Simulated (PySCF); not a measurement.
Gas-phase reaction: GaH + 2 NH₃ + GaHCl₂ ⇌ GaCl₂NH₂ + GaH₃.NH₃

Method: PySCF energies (xtb for GFN2) plus ideal-gas RRHO corrections (1 bar). † marks an energy on the PBE0/def2-TZVP geometry and frequencies; other levels use their own. CCSD(T) freezes the core. All species are closed-shell singlets. Ga: all electrons, no relativistic terms. Adducts (GaH₃.NH₃) have no counterpoise correction, and HF, PBE, BLYP, B3LYP and PBE0 lack dispersion. GaH, GaHCl₂, GaCl₂NH₂, GaH₃.NH₃: computed as isolated molecules; such fragments, hydroxides, amides, oligomers or adducts are transient or little studied in the gas. CCSD(T) isn't extrapolated to the basis-set limit; its ΔH°(298 K) is -222.9 kJ in def2-SVP and -210.7 kJ in def2-TZVPP. The harmonic model lacks anharmonicity and excited electronic states, which grow with temperature; levels with a mode under 35 cm⁻¹ are left out. Soft modes under 120 cm⁻¹ make the harmonic entropy rough for GaCl₂NH₂, GaH₃.NH₃. Warning, point group unlike the PBE0 one: GaCl₂NH₂ (GFN2-xTB).

ΔH° and ΔS° at 298 K: BLYP/def2-TZVP† -137 kJ, -253 J/K; CCSD(T)/def2-SVP† -223 kJ, -253 J/K; GFN2-xTB -163 kJ, -253 J/K; HF/def2-TZVP† -166 kJ, -253 J/K.

**Question.** With the heat capacities included, give log10 K (1 bar) at 500, 600, 800, 1600, 1800 K from BLYP/def2-TZVP†, CCSD(T)/def2-SVP†, GFN2-xTB, HF/def2-TZVP†.

**Answer.** 
```csv
T (K),BLYP/def2-TZVP†,CCSD(T)/def2-SVP†,GFN2-xTB,HF/def2-TZVP†
500,1.2,10.2,3.9,4.2
600,-1.1,6.4,1.1,1.4
800,-3.9,1.7,-2.2,-2.0
1600,-7.7,-4.9,-6.8,-6.8
1800,-8.1,-5.6,-7.2,-7.2
```
